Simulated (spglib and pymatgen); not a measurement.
Space group P6₃/mmc (No. 194); a = 5.011 Å, b = 5.011 Å, c = 14.019 Å, α = 90.00°, β = 90.00°, γ = 120.00°

| atom | site | symmetry | x | y | z |
|---|---|---|---|---|---|
| Yb | 4f | 3m. | 0.3333 | 0.6667 | 0.0344 |
| Yb | 2c | -6m2 | 0.3333 | 0.6667 | 0.2500 |
| Ni | 12k | .m. | 0.3310 | 0.1655 | 0.1499 |
| Ni | 2a | -3m. | 0.0000 | 0.0000 | 0.0000 |
| B | 2d | -6m2 | 0.6667 | 0.3333 | 0.2500 |
| B | 2b | -6m2 | 0.0000 | 0.0000 | 0.2500 |

Task: Describe the stacking of atomic layers parallel to (110) and the surface mesh of an ideal cut.

Result: Surface mesh 8.680 Å × 14.019 Å, angle 90.0°, area 121.68 Å². The stacking repeats (up to a lateral shift) every 2.506 Å. Layers (atoms within 0.1 Å grouped), per mesh:

| layer | height (Å) | atoms | gap to next (Å) |
|---|---|---|---|
| 1 | 0.01 | Ni8 | 1.25 |
| 2 | 1.26 | B4 Ni6 Yb6 | 1.25 |

Structure: Materials Project mp-570788, relaxed with DFT. By spglib and pymatgen, symprec 0.01 Å.
